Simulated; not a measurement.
# zigzag graphene nanoribbon (N = 3, H/H2 edges): bands by functional and under strain, part 2 of 4

What gap, if any, does the zigzag graphene nanoribbon (N = 3, H/H2 edges) have, and how does it change with the functional and under strain?

DFT PBE, plane waves, PAW; relaxation of a wire's period (the session's first sound run).

So far. Step 2 (Relaxation of atoms and period): The cell's length comes to 2.496 Å with an absolute moment of 1.35 μB a cell.

### Step 3. The wire at its relaxed period

This step: DFT PBE, plane waves, PAW; channels and complex bands of a perfect wire.

At the relaxed period the Bloch states of the perfect wire are found at each energy: those that move forward count the open channels, and those that decay describe how a disturbance dies away inside the wire itself. An energy step of 0.035 eV is under the 0.039 eV that the program asks for its thermal average at 300 K.

Input file input.yaml:

```yaml
crystal:
  lattice:
    - [13.7, 0.0, 0.0]
    - [0.0, 8.76, 0.0]
    - [0.0, 0.0, 2.495784376]
  atoms:
    - { symbol: H, position: [0.253030317, 0.5, 0.0] }
    - { symbol: C, position: [0.332749267, 0.5, 0.0], spin: 0.08 }
    - { symbol: C, position: [0.539580954, 0.5, 0.0] }
    - { symbol: C, position: [0.640907918, 0.5, 0.0], spin: 0.15 }
    - { symbol: C, position: [0.382524967, 0.5, 0.5] }
    - { symbol: C, position: [0.486863589, 0.5, 0.5], spin: 0.12 }
    - { symbol: C, position: [0.698800644, 0.5, 0.5] }
    - { symbol: H, position: [0.749924456, 0.599127866, 0.5] }
    - { symbol: H, position: [0.749924456, 0.400872134, 0.5] }
magnetization:
  spin_polarized: true
kpoints:
  mp_grid: { grid: [1, 1, 33] }
  band_path: { path: ["Γ", Z], npoints: 50 }
scf:
  occupations: { method: fermi_dirac, width: 0.05 }
hamiltonian:
  xc: pbe
output:
  transmission:
    e_range: [-2, 2]
    de: 0.035
    kmesh: [1, 1]
    reduced_basis: true
    leads: [[0, 0]]
  dos: { e_range: [-5, 4] }
  write_potential: true
  write_density: true
  volumetric_format: npy
  elf: true
```

Started as:

```
> dft run input.yaml --threads 8 --pin off --max-ram 16384MiB --backend cpu --events-out ev --progress --plain --runs-dir out
```

Numbers of over 12 decimals in the logs are rounded to 6 here.

Log:

```text
[...]
Crystal: 9 atoms, lattice volume = 299.524 Å³
Basis set: ecut = 420 eV, 5845 PW (Γ)
Bands: 23, of which v1, the nominal top of the filled ones, is band 14 counted from 1 (13 counted from 0)
Symmetry: 4 space group operations
[...]
k-points: 17 of 33
[...]
Starting moments: Σ|m| = 0.35 μB on 3 of 9 sites
[...]
SCF iter   1: F=—  HF=-1557.439860 eV  |F-HF|=—  |Δ(HF+E_count)|=         —  Δρ=3.24e-2 (↑3.10e-2 ↓3.24e-2)  dr2=1.41e1  dr2_m=6.58e-3  M=0.174 μB ∫|m|=0.221 μB  β_m=0.30  ethr=3.10e-3  ⟨swp⟩=7.1  Hψ=4571  notcnv=0  defer=8
[...]
SCF iter   2: F=—  HF=-1554.484147 eV  |F-HF|=—  |Δ(HF+E_count)|=    2.96e0  Δρ=2.14e-2 (↑2.09e-2 ↓2.14e-2)  dr2=6.35e0  dr2_m=7.19e-3  M=0.291 μB ∫|m|=0.333 μB  β_m=1.00  ethr=3.10e-3  ⟨swp⟩=3.0  Hψ=1836  notcnv=0  defer=92
spin-set hold released at iteration 2 (site moments show no strong build): the magnetisation degrees of freedom join the quasi-Newton model from the next iteration; the mixer history was kept
SCF iter   3: F=—  HF=-1552.292347 eV  |F-HF|=—  |Δ(HF+E_count)|=    2.19e0  Δρ=9.92e-3 (↑9.92e-3 ↓6.38e-3)  dr2=5.80e-1  dr2_m=4.12e-2  M=0.730 μB ∫|m|=0.787 μB  β_m=0.30  ethr=3.10e-3  ⟨swp⟩=4.5  Hψ=2557  notcnv=0  defer=125
[...]
SCF iter  16: F=-1552.500702 eV  HF=-1552.500702 eV  |F-HF|=3.68e-9  |Δ(HF+E_count)|=   1.63e-8  Δρ=1.00e-6 (↑8.25e-7 ↓1.00e-6)  dr2=6.71e-9  dr2_m=7.43e-10  M=0.999 μB ∫|m|=1.354 μB  ethr=7.78e-11  ⟨swp⟩=4.0  Hψ=2436  notcnv=0
SCF 1 converged in 16 iterations: F = -1552.500702 eV  dr2 = 6.71e-9
[...]
transmission: 8 of 48 steps passed
transmission: 12 of 48 steps passed
[...]
transmission: 48 of 48 steps passed
WARN: The output density's exchange-correlation potential varies sharply where the density is thin. Do not read a vacuum level from v_tot or v_xc, or from such a field of the output density. On a cell that repeats whose density bears no net charge and no dipole along the vacuum's axis use v_es (v_loc + v_h of the components); under efield.dipole_correction with no amplitude use v_es + v_field, which holds any externa [...]
NSCF: frozen V_eff on 51 k-points
Second SCF, for the conductance: iteration 1, dr2 3.434e-7 eV
Second SCF, for the conductance: iteration 2, dr2 9.668e-9 eV
Second SCF, for the conductance: iteration 3, dr2 2.322e-9 eV
Second SCF, for the conductance: iteration 4, dr2 4.232e-9 eV
Second SCF, for the conductance: iteration 5, dr2 1.471e-10 eV
transmission: 8 of 48 steps passed
transmission: 12 of 48 steps passed
[...]
transmission: 48 of 48 steps passed
SCF converged after 16 iterations
Magnetization: 0.9995 μB (13.9997 up, 13.0003 down)
Absolute magnetization: 1.3543 μB (∫|ρ↑−ρ↓|, with the PAW one-centre terms)
[...]
Per-site moments (μB) at R_I (Å): [(-0.00321558, 0.450512), (0.080077, 0.450512), (-0.040803, 0.572624), (0.151388, 0.572624), (-0.041976, 0.586600), (0.117258, 0.589644), (-0.010562, 0.460193), (0.026210, 0.460193), (0.026210, 0.460193)]
Free energy (F): -1552.500702 eV
[...]
Internal energy: -1552.500489 eV  (E = F + TS)
E sigma→0 (E₀):  -1552.500596 eV
Entropy (-TS):   -0.000213 eV (-0.024 meV/atom)
Fermi energy:    -1.446315 eV
[...]
--- Band table (eV; the first three rows and the last of 34) ---
  k-point 0 ↑: bands = [... 10 lower, -5.9600, -5.4193, -4.8486, -1.9570, 0.7562, 1.5768, 1.7979, 2.0119, ... 5 higher]
  k-point 1 ↑: bands = [... 10 lower, -5.9430, -5.4322, -4.9194, -1.9509, 0.7750, 1.5967, 1.8185, 2.0228, ... 5 higher]
  k-point 2 ↑: bands = [... 10 lower, -5.8923, -5.4751, -5.1230, -1.9333, 0.8311, 1.6562, 1.8804, 2.0538, ... 5 higher]
  k-point 16 ↓: bands = [... 10 lower, -7.0876, -4.0520, -3.7401, -1.1228, 0.8707, 1.2117, 4.8834, 5.5979, ... 5 higher]
--- Transmission ---
  basis      : 1057 plane waves across, 4 finite elements along
  points     : 1, standing for a mesh of 1 x 1
  filling    : by a second SCF (5 iterations) under fermi_dirac of width 0.025852 eV on a mesh of 1 x 1 x 33, whose Fermi level is -1.450999 eV
  energies   : 115 from -2.000000 to 1.990000 eV about the Fermi level, 0.035000 eV apart; the leads are filled to 0.000000 eV, and channels, transmission and decay are at -0.005000 eV
  crystal 0  : H3C6, at the sites [0, 0], period 2.4958 Å: whole cells are its period
    offset         : up to 0.0000 Å between an atom of the period and one for which it stands
    filled         : 1.1 meV over the level at which it is neutral
    channels       : 0.000000e0 up, 0.000000e0 down
    conductance    : 2.3444e8 S/m² at 300 K; may be off by some 0.4 % by where its bands' edges are placed, 0.1 % from the distance to neutral
    slowest decay  : 0.2457 /Å at (0.0000, 0.0000)
```

Run time: 9 min. Hardware: 8 threads of AMD EPYC 7R43, shared host; peak memory 2.1 GiB; 43 min of CPU time.

The column dr2 measures how far the density is from self-consistency, as an energy; F and HF (Harris–Foulkes) agree once it is small.

Numbers from this step:

| Property | Result |
| --- | --- |
| channels at the energy nearest the Fermi level, spin up | 0 |
| channels at the energy nearest the Fermi level, spin down | 0 |
| conductance of the lead as this run defines it | 3.63e-6 G₀ |
| slowest decay in the lead at the energy nearest the Fermi level | 0.2457 Å⁻¹ |
| band gap | 0.667 eV |

The open channels of the lead by energy, zero at the Fermi level:

```
energy (eV)  spin up  spin down
      -2.00        0          0
      -1.90        0          0
      -1.79        0          0
      -1.69        0          0
      -1.58        0          0
      -1.48        0          0
      -1.37        0          0
      -1.23        0          0
      -1.12        0          0
      -1.02        0          0
      -0.92        0          0
      -0.81        0          0
      -0.70        1          0
      -0.60        1          0
      -0.49        2          0
      -0.39        2          0
      -0.28        0          0
      -0.18        0          0
      -0.07        0          0
      -0.01        0          0
       0.07        0          0
       0.17        0          0
       0.28        0          0
       0.38        0          1
       0.48        0          2
       0.59        0          2
       0.69        0          0
       0.80        0          0
       0.91        0          0
       1.01        0          0
       1.11        0          0
       1.22        0          0
       1.36        0          0
       1.47        0          0
       1.57        0          0
       1.68        0          0
       1.78        2          0
       1.89        2          0
       1.99        2          0
```

Spin up; the slowest values at each energy, most degenerate partners merged, listed up to 1.5 1/Å. Table of Im kz of the slowest decaying states by energy, zero at the Fermi level:

```
energy (eV)  decay 1 (Å⁻¹)  decay 2 (Å⁻¹)  decay 3 (Å⁻¹)  decay 4 (Å⁻¹)
     -2.000          0.222          0.275          0.304          0.404
     -1.790          0.246          0.267          0.321          0.412
     -1.615          0.258          0.259          0.334          0.419
     -1.405          0.245          0.264          0.348          0.425
     -1.195          0.224          0.261          0.360          0.431
     -0.985          0.187          0.249          0.370          0.437
     -0.810          0.107          0.227          0.378          0.441
     -0.600          0.209          0.280          0.387          0.445
     -0.390          0.232          0.394          0.449          0.471
     -0.215          0.238          0.241          0.400          0.452
     -0.005          0.246          0.347          0.405          0.454
      0.205          0.244          0.408          0.410          0.456
      0.415          0.239          0.414          0.449          0.458
      0.590          0.231          0.416          0.458          0.473
      0.800          0.217          0.419          0.459          0.473
      1.010          0.198          0.420          0.458          0.472
      1.185          0.178          0.420          0.458          0.471
      1.395          0.145          0.418          0.456          0.469
      1.605         0.0922          0.406          0.448          0.455
      1.815          0.344          0.427          0.452          0.467
```

Spin down; the slowest values at each energy, most degenerate partners merged, listed up to 1.5 1/Å. Table of Im kz of the slowest decaying states by energy, zero at the Fermi level:

| energy (eV) | decay 1 (Å⁻¹) | decay 2 (Å⁻¹) | decay 3 (Å⁻¹) | decay 4 (Å⁻¹) |
| --- | --- | --- | --- | --- |
| -2.000 | 0.0605 | 0.298 | 0.402 | 0.407 |
| -1.790 | 0.152 | 0.316 | 0.399 | 0.411 |
| -1.615 | 0.192 | 0.329 | 0.391 | 0.418 |
| -1.405 | 0.225 | 0.344 | 0.380 | 0.425 |
| -1.195 | 0.247 | 0.357 | 0.368 | 0.432 |
| -0.985 | 0.262 | 0.355 | 0.368 | 0.437 |
| -0.810 | 0.270 | 0.343 | 0.376 | 0.442 |
| -0.600 | 0.274 | 0.326 | 0.385 | 0.446 |
| -0.390 | 0.272 | 0.307 | 0.393 | 0.450 |
| -0.215 | 0.265 | 0.287 | 0.399 | 0.453 |
| -0.005 | 0.248 | 0.254 | 0.406 | 0.456 |
| 0.205 | 0.194 | 0.216 | 0.361 | 0.411 |
| 0.415 | 0.0132 | 0.201 | 0.415 | 0.460 |
| 0.590 | 0.223 | 0.418 | 0.461 | 0.477 |
| 0.800 | 0.206 | 0.228 | 0.421 | 0.462 |
| 1.010 | 0.224 | 0.311 | 0.422 | 0.462 |
| 1.185 | 0.215 | 0.362 | 0.423 | 0.461 |
| 1.395 | 0.199 | 0.403 | 0.422 | 0.460 |
| 1.605 | 0.177 | 0.418 | 0.433 | 0.458 |
| 1.815 | 0.144 | 0.393 | 0.444 | 0.456 |

The electronic bands at the labelled points (eV, zero at the Fermi level):

```
  point  up 13  up 14  up 15  up 16  down 12  down 13  down 14  down 15
      Γ  -3.40  -0.51   2.20   3.02    -3.88    -3.32     0.41     2.35
halfway  -3.44  -0.35   3.32   3.45    -5.05    -3.06     0.68     3.61
      Z  -2.70  -0.76   2.07   2.08    -2.53    -2.36     0.32     2.40
```

Spin density in the ca plane at fractional y = 0.500, with atoms of H and C within 0.2 Å of it.

Ten even steps from '0' (-0.04 e/Å³) to '9' (0.16 e/Å³), each cell a mean:
```
2222222222222
2222222222222
2222222222222
2222222222222
2222222222222
2222211112222
2211111111112
2221100001122
9622111111226
1112222222211
0011122221110
0111224422111
1122235532221
2222111111222
2221100001122
7522111111225
4322222222223
1111222222111
1112222222211
2222222222222
2222222222222
2222222222222
2222222222222
2222222222222
```
Columns run along c (2.5 Å), rows up along a (13.7 Å). Atoms in or near the plane, at fractional coordinates: H at (0.00, 0.25), C at (0.00, 0.33), C at (0.00, 0.54), C at (0.00, 0.64), C at (0.50, 0.38), C at (0.50, 0.49), C at (0.50, 0.70).

Electrostatic potential energy in the ca plane at fractional y = 0.500, with atoms of H and C within 0.2 Å of it. With pseudopotentials it is smooth inside the atoms' cores, unlike the true potential.

Ten even steps from '_' (-76 eV) to '@' (2 eV), each cell a mean:
```
@@@@@@@@@@@@@@@@@@@@@@@@@@
@@@@@@@@@@@@@@@@@@@@@@@@@@
@@@@@@@@@@@@@@@@@@@@@@@@@@
@@@@@@@@@@@@@@@@@@@@@@@@@@
@@@@@@@@@@@@@@@@@@@@@@@@@@
@@@@@@@@@@@@%%%%@@@@@@@@@@
@@@@@@%%**--::::--**%%@@@@
++++**##++::....::++##**++
____--**%%%%%%%%%%%%**--__
==++##%%@@@@@@@@@@@@%%##++
....--**%%%%%%%%%%%%**--..
::--++****==::::==****++--
%%%%%%##++::....::++##%%%%
@@@@@@%%##**++++**##%%@@@@
##%%%%##==..____..==##%%%%
__..--****++====++****--..
::--++##@@@@@@@@@@@@##++--
--++%%@@@@@@@@@@@@@@@@%%++
##%%@@@@@@@@@@@@@@@@@@@@%%
@@@@@@@@@@@@@@@@@@@@@@@@@@
@@@@@@@@@@@@@@@@@@@@@@@@@@
@@@@@@@@@@@@@@@@@@@@@@@@@@
@@@@@@@@@@@@@@@@@@@@@@@@@@
@@@@@@@@@@@@@@@@@@@@@@@@@@
```
Columns run along c (2.5 Å; values clipped at the 3rd and 97th percentile), rows up along a (13.7 Å). Atoms in or near the plane, at fractional coordinates: H at (0.00, 0.25), C at (0.00, 0.33), C at (0.00, 0.54), C at (0.00, 0.64), C at (0.50, 0.38), C at (0.50, 0.49), C at (0.50, 0.70).

ELF in the ca plane at fractional y = 0.500, with atoms of H and C within 0.2 Å of it. It is the smooth field of the valence electrons, not physical close to the nuclei.

Ten even steps from '_' (0.0) to '@' (1.0), each cell a mean:
```
__________________________
__________________________
__________________________
__________________________
______....::::::::....____
____..--==++****++==--..__
::::==++++==----==++++==::
==**%%@@%%++::::++%%@@%%**
__::++####**====**####++::
%%%%##++--..____..--++##%%
::--++**++==----==++**++--
--++%%@@%%**----**%%@@%%++
----++****==::::==****++--
____::==**%%%%%%%%**==::__
==++**##**--....--**##**++
..--##%%%%##====##%%%%##--
++++****++--::::--++****++
@@@@@@%%++..____..++%%@@@@
@@@@@@@@**..____..**@@@@@@
@@@@%%**::________::**%%@@
==--::..____________..::--
__________________________
__________________________
__________________________
```
Columns run along c (2.5 Å), rows up along a (13.7 Å). Atoms in or near the plane, at fractional coordinates: H at (0.00, 0.25), C at (0.00, 0.33), C at (0.00, 0.54), C at (0.00, 0.64), C at (0.50, 0.38), C at (0.50, 0.49), C at (0.50, 0.70).

By hand: a barrier of this wire, of length L, would pass T ∝ exp(−2κL) at this energy; with κ = 0.246 Å⁻¹ one decade takes ln 10 / (2κ) = 4.69 Å.

At the computed energy nearest the Fermi level there are 0 spin-up and 0 spin-down channels, and the thermal average gives 3.6e-6 G₀; the gap is 0.67 eV.

### Step 4. Another level of theory, level LDA, cutoff 420 eV

This step: DFT LDA, plane waves, PAW; bands of a perfect wire at the PBE geometry.

The atoms stay at the PBE geometry and the functional changes. At fixed atoms LDA and the gradient-corrected functionals usually give like bands; this run checks that. Against the first PBE run of this kind, the mesh along the wire has 25 points against 33.

input.yaml, the sections that differ from step 3:

```yaml
kpoints:
  mp_grid: { grid: [1, 1, 25] }
  band_path: { path: ["Γ", Z], npoints: 50 }
hamiltonian:
  xc: lda
# crystal, magnetization, scf: as in step 3
# output: removed
```

Log:

```text
[...]
Crystal: 9 atoms, lattice volume = 299.524 Å³
Basis set: ecut = 420 eV, 5845 PW (Γ)
Bands: 23, of which v1, the nominal top of the filled ones, is band 14 counted from 1 (13 counted from 0)
Symmetry: 4 space group operations
[...]
k-points: 13 of 25
[...]
Starting moments: Σ|m| = 0.35 μB on 3 of 9 sites
[...]
SCF iter   1: F=—  HF=-1508.872726 eV  |F-HF|=—  |Δ(HF+E_count)|=         —  Δρ=3.29e-2 (↑3.14e-2 ↓3.29e-2)  dr2=1.47e1  dr2_m=6.53e-3  M=0.141 μB ∫|m|=0.180 μB  β_m=0.30  ethr=3.10e-3  ⟨swp⟩=7.1  Hψ=3565  notcnv=0  defer=5
[...]
SCF iter  18: F=-1503.420920 eV  HF=-1503.420920 eV  |F-HF|=1.53e-10  |Δ(HF+E_count)|=  3.12e-10  Δρ=1.10e-7 (↑1.10e-7 ↓9.99e-8)  dr2=5.55e-11  dr2_m=1.49e-11  M=0.984 μB ∫|m|=1.196 μB  ethr=1.75e-12  ⟨swp⟩=1.8  Hψ=1835  notcnv=0
SCF 1 converged in 18 iterations: F = -1503.420920 eV  dr2 = 5.55e-11
[...]
SCF converged after 18 iterations
Magnetization: 0.9844 μB (13.9922 up, 13.0078 down)
Absolute magnetization: 1.1961 μB (∫|ρ↑−ρ↓|, with the PAW one-centre terms)
[...]
Per-site moments (μB) at R_I (Å): [(-0.00192934, 0.450512), (0.073649, 0.450512), (-0.026275, 0.572624), (0.138520, 0.572624), (-0.027073, 0.586600), (0.106997, 0.589644), (-0.00731536, 0.460193), (0.024726, 0.460193), (0.024726, 0.460193)]
Free energy (F): -1503.420920 eV
[...]
Internal energy: -1503.417118 eV  (E = F + TS)
E sigma→0 (E₀):  -1503.419019 eV
Entropy (-TS):   -0.003802 eV (-0.422 meV/atom)
Fermi energy:    -1.680324 eV
[...]
--- Band table (eV; the first three rows and the last of 26) ---
  k-point 0 ↑: bands = [... 10 lower, -6.1390, -5.6039, -5.0935, -2.0343, 0.7062, 1.5630, 1.7658, 1.8665, ... 5 higher]
  k-point 1 ↑: bands = [... 10 lower, -6.1093, -5.6276, -5.2135, -2.0229, 0.7384, 1.5968, 1.8010, 1.8826, ... 5 higher]
  k-point 2 ↑: bands = [... 10 lower, -6.0206, -5.7083, -5.5475, -1.9909, 0.8347, 1.6978, 1.9064, 1.9257, ... 5 higher]
  k-point 12 ↓: bands = [... 10 lower, -7.2170, -4.3831, -3.9753, -1.5313, 0.5024, 0.9222, 4.4410, 5.3016, ... 5 higher]
```

It took 16 s on 8 threads; peak memory 0.83 GiB; 1.8 min of CPU time.

This step gave:

```yaml
energy_at_zero_smearing: -1503.4190 eV
total_moment: 0.9844 μB
absolute_moment: 1.196 μB
band_gap: 0.315 eV
```

The electronic bands at the labelled points (eV, zero at the Fermi level):

```csv
point,up 13,up 14,up 15,up 16,down 13,down 14,down 15,down 16
Γ,-3.41,-0.35,2.39,3.24,-3.28,0.26,2.46,3.29
halfway,-3.38,-0.18,3.35,3.60,-3.07,0.50,3.67,3.68
Z,-2.65,-0.57,2.05,2.07,-2.37,0.14,2.34,2.39
```

Site moment by atom:

```
atom  site moment (μB)
  H1            -0.002
  C2             0.074
  C3            -0.026
  C4             0.139
  C5            -0.027
  C6             0.107
  C7            -0.007
  H8             0.025
  H9             0.025
```

The gap is 0.315 eV, against 0.667 eV under PBE at the relaxed period, with an absolute moment of 1.20 μB a cell.

### Step 5. Another level of theory, level PBEsol, cutoff 420 eV

This step: DFT PBEsol, plane waves, PAW; bands of a perfect wire at the PBE geometry.

The atoms stay at the PBE geometry and the functional changes. At fixed atoms LDA and the gradient-corrected functionals usually give like bands; this run checks that. Against the first PBE run of this kind, the mesh along the wire has 25 points against 33.

Edit input.yaml of step 4 so:

```diff
@@ -23,2 +23,2 @@
 hamiltonian:
-  xc: lda
+  xc: pbesol
```

Log:

```text
[...]
Crystal: 9 atoms, lattice volume = 299.524 Å³
Basis set: ecut = 420 eV, 5845 PW (Γ)
Bands: 23, of which v1, the nominal top of the filled ones, is band 14 counted from 1 (13 counted from 0)
Symmetry: 4 space group operations
[...]
k-points: 13 of 25
[...]
Starting moments: Σ|m| = 0.35 μB on 3 of 9 sites
[...]
k-point 0 ↑: bands = [... 10 lower, -5.9852, -5.4025, -4.8583, -1.9267, 0.8250, 1.6441, 1.8909, 2.0446, ... 5 higher]
  k-point 1 ↑: bands = [... 10 lower, -5.9556, -5.4261, -4.9810, -1.9159, 0.8577, 1.6790, 1.9267, 2.0620, ... 5 higher]
  k-point 2 ↑: bands = [... 10 lower, -5.8670, -5.5069, -5.3222, -1.8855, 0.9554, 1.7830, 2.0341, 2.1088, ... 5 higher]
  k-point 12 ↓: bands = [... 10 lower, -7.0622, -4.1465, -3.7551, -1.2133, 0.7704, 1.1960, 4.7855, 5.5579, ... 5 higher]
[key lines of the parts left out:]
SCF converged after 16 iterations
Magnetization: 0.9983 μB (13.9991 up, 13.0009 down)
Free energy (F): -1526.178338 eV
Fermi energy:    -1.473633 eV
```

Wall time 11 s (8 threads); peak memory 0.86 GiB; 79 s of CPU time.

The electronic bands at the labelled points (eV, zero at the Fermi level):

| point | up 13 | up 14 | up 15 | up 16 | down 13 | down 14 | down 15 | down 16 |
| --- | --- | --- | --- | --- | --- | --- | --- | --- |
| Γ | -3.38 | -0.45 | 2.30 | 3.12 | -3.28 | 0.37 | 2.44 | 3.20 |
| halfway | -3.44 | -0.29 | 3.33 | 3.54 | -3.07 | 0.63 | 3.69 | 3.72 |
| Z | -2.70 | -0.72 | 2.06 | 2.06 | -2.37 | 0.26 | 2.37 | 2.49 |

The gap is 0.539 eV, against 0.667 eV under PBE at the relaxed period, with an absolute moment of 1.31 μB a cell.

[end of part 2 of 4]

[Logs are printed without paths, hosts, clocks, repeated set-up lines and the standing remarks that a program may print on its own settings, such as how far it seeks lower states.]

[Hosts, paths, dates, database ids (printed as entryN), source tags and the programs' standing remarks are cut or masked in the printed files.]
